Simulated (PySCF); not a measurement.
Gas-phase reaction: PH + H → PH₂

Energies from PySCF (xtb for GFN2), thermal terms from the rigid-rotor harmonic-oscillator model, ideal gas at 1 bar. † marks an energy on the PBE0/def2-TZVP geometry and frequencies; other levels use their own. 6-31G* has spherical d functions here. Open shells (unrestricted): PH (multiplicity 3), H (multiplicity 2), PH₂ (multiplicity 2). GFN2 has no spin-polarisation term. B3LYP is the form with VWN-RPA correlation. PH₂: computed as isolated molecules; such fragments, hydroxides, amides, oligomers or adducts are transient or little studied in the gas. The harmonic model lacks anharmonicity and excited electronic states, which grow with temperature; levels with a mode under 35 cm⁻¹ are left out.

ΔH° and ΔS° at 298 K: B3LYP/6-31G* -317 kJ, -98 J/K; GFN2-xTB -398 kJ, -98 J/K; HF/6-31G* -208 kJ, -98 J/K; M06-2X/def2-TZVP† -319 kJ, -98 J/K.

**Question.** With the heat capacities included, give log10 K (1 bar) at 500, 1000, 1200, 1800, 2000 K from B3LYP/6-31G*, GFN2-xTB, HF/6-31G*, M06-2X/def2-TZVP†.

**Answer.** 
```json
[
 {"T (K)": "500", "B3LYP/6-31G*": "27.9", "GFN2-xTB": "36.3", "HF/6-31G*": "16.5", "M06-2X/def2-TZVP†": "28.1"},
 {"T (K)": "1000", "B3LYP/6-31G*": "11.1", "GFN2-xTB": "15.3", "HF/6-31G*": "5.4", "M06-2X/def2-TZVP†": "11.2"},
 {"T (K)": "1200", "B3LYP/6-31G*": "8.2", "GFN2-xTB": "11.8", "HF/6-31G*": "3.5", "M06-2X/def2-TZVP†": "8.3"},
 {"T (K)": "1800", "B3LYP/6-31G*": "3.5", "GFN2-xTB": "5.9", "HF/6-31G*": "0.3", "M06-2X/def2-TZVP†": "3.6"},
 {"T (K)": "2000", "B3LYP/6-31G*": "2.5", "GFN2-xTB": "4.7", "HF/6-31G*": "-0.3", "M06-2X/def2-TZVP†": "2.6"}
]
```
